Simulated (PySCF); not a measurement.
Gas-phase reaction: InH₃ + 3 HF = InF₃ + 6 H

Computed with PySCF and rigid-rotor harmonic-oscillator thermochemistry at 1 bar. † marks an energy on the PBE0/def2-TZVP geometry and frequencies; other levels use their own. Open shells (unrestricted): H (multiplicity 2); the rest are closed-shell singlets. B3LYP is the form with VWN-RPA correlation. In: scalar-relativistic def2 core potential, no spin-orbit coupling. InH₃: computed as isolated molecules; such fragments, hydroxides, amides, oligomers or adducts are transient or little studied in the gas. The harmonic model lacks anharmonicity and excited electronic states, which grow with temperature; levels with a mode under 35 cm⁻¹ are left out.

| level | ΔE electronic, kJ | ΔH°(298 K), kJ | ΔS°(298 K), J/K | ΔG°(1000 K), kJ |
|---|---|---|---|---|
| B3LYP/def2-TZVP† | 1262 | 1173 | 248 | 896 |
| PBE/def2-SVP | 1147 | 1064 | 250 | 785 |
| PBE/def2-TZVP† | 1192 | 1104 | 248 | 826 |
| PBE0/def2-QZVP† | 1234 | 1146 | 248 | 868 |
| r2SCAN/def2-TZVP† | 1211 | 1123 | 248 | 845 |
ΔH° is lowest at PBE/def2-SVP and highest at B3LYP/def2-TZVP†. No reference value is set beside these.
